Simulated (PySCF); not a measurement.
ReO2F, SMILES [O]=[Re](=[O])[F] (connectivity only; charge and spin as stated), neutral, multiplicity 3.

The structure is a stationary point at B3LYP-D3(BJ)/def2-TZVP. The spin state was assumed, not searched. The def2 effective core potentials stand for the cores of Re; spin–orbit coupling is left out.

Two levels are set side by side: PBE/def2-TZVPD (PySCF) and r2SCAN/def2-TZVPD (PySCF). Same geometry, gas phase. Differences are taken from unrounded values.

```
quantity                     r2SCAN   PBE  PBE minus r2SCAN
---------------------------  ------  ----  ----------------
α-spin orbital gap (eV)        1.94  1.55             -0.39
β-spin orbital gap (eV)        3.60  2.76             -0.84
dipole moment (D)              0.39  0.37             -0.02
mean polarisability (bohr³)    42.9  44.3               1.4
```

Rough cost on one machine, each run with all the roots and properties that it gave: r2SCAN against PBE within a factor of 2.
